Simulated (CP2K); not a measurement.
Band structure of Ti3Sn (P1, 4 atoms in the cell).

```yaml
crystal:
  lattice:
    - [4.15693, 0.00000, 0.00000]
    - [0.00000, 4.15693, 0.00000]
    - [0.00000, 0.00000, 4.15693]
  atoms:
    - { symbol: Ti, position: [0.49342, 0.49407, 0.00266] }
    - { symbol: Ti, position: [0.00177, 0.49836, 0.48732] }
    - { symbol: Ti, position: [0.51408, 0.01455, 0.51090] }
    - { symbol: Sn, position: [0.99073, 0.99302, 0.99912] }
```

Computed with PBEsol, GPW, DZVP-MOLOPT-SR-GTH basis, GTH-PBE potentials (GTH_POTENTIALS) (CP2K).

Settings: CUTOFF = 600 Ry; REL_CUTOFF = 50 Ry; SMEAR/METHOD = FERMI_DIRAC; ELECTRONIC_TEMPERATURE = 1578.21 K; KPOINTS/SCHEME = MONKHORST-PACK 5 5 5; XC_FUNCTIONAL = PBE:PBESOL; Ti/BASIS_SET = DZVP-MOLOPT-SR-GTH; Ti/POTENTIAL = GTH-PBE-q12; Sn/BASIS_SET = DZVP-MOLOPT-SR-GTH; Sn/POTENTIAL = GTH-PBE-q4; METHOD = GPW; EPS_DEFAULT = 1e-10; EXTRAPOLATION = USE_GUESS; NGRIDS = 5.

The starting cell comes from a database of computed structures (which also holds hypothetical and non-ambient phases and stackings), without a prior relaxation at this level. Its atoms were displaced at random from the sites of space group no. 221. Spin polarisation is off. Values carry the incompleteness of an atom-centred basis. The potentials were made for another functional than the one used.

Levels in eV from the Fermi level, bands 17 to 22:
```
point     17     18     19     20     21     22
-----  -----  -----  -----  -----  -----  -----
Γ      -1.14  -1.13  -1.13  -0.36  -0.35  -0.34
X      -1.87  -0.68  -0.54   0.33   0.37   0.63
M      -1.61  -0.43  -0.30  -0.29   0.52   0.53
R      -2.01  -1.99  -1.96   0.47   0.49   0.53
```

Bands cross the Fermi level along this path, so the cell is metallic at this level.

Higher empty bands are left out: an atom-centred basis made for the valence describes them poorly.
